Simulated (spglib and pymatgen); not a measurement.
The cell below is in an arbitrary setting: basis, origin, orientation and order of atoms are not standard.

```cif
data_Ni3O4
_chemical_formula_sum 'Ni3 O4'
_space_group_name_H-M_alt 'P 1'
_space_group_IT_number 1
_cell_length_a 2.85244
_cell_length_b 5.80506
_cell_length_c 5.05591
_cell_angle_alpha 105.487
_cell_angle_beta 90.000
_cell_angle_gamma 119.431
loop_
_space_group_symop_operation_xyz
  'x, y, z'
loop_
_atom_site_label
_atom_site_type_symbol
_atom_site_fract_x
_atom_site_fract_y
_atom_site_fract_z
_atom_site_occupancy
Ni1 Ni 0.28877 0.27005 0.44339 1
Ni2 Ni 0.78877 0.77005 0.94339 1
Ni3 Ni 0.28877 0.77005 0.44339 1
O1 O 0.06105 0.54233 0.67111 1
O2 O 0.58249 0.56377 0.23711 1
O3 O 0.51649 0.99777 0.21567 1
O4 O 0.99505 0.97633 0.64967 1
```

Problem. What is the symmetry of this crystal? Give space group, standard cell and sites.

Solution. Orthorhombic, point group mmm, Pearson symbol oS14; the primitive cell holds 7 atoms. Sites, in one of the equivalent choices of origin:

Space group Cmmm (No. 65); a = 5.954 Å, b = 8.173 Å, c = 2.852 Å, α = 90.00°, β = 90.00°, γ = 90.00°

```tsv
atom	site	symmetry	x	y	z
Ni	4f	..2/m	0.2500	0.2500	0.5000
Ni	2a	mmm	0.0000	0.0000	0.0000
O	4h	2mm	0.2937	0.5000	0.5000
O	4i	m2m	0.0000	0.2277	0.0000
```

The structure is the DFT-relaxed one (GGA, GGA+U or r2SCAN) of Materials Project entry mp-656887. By spglib and pymatgen, symprec 0.01 Å.
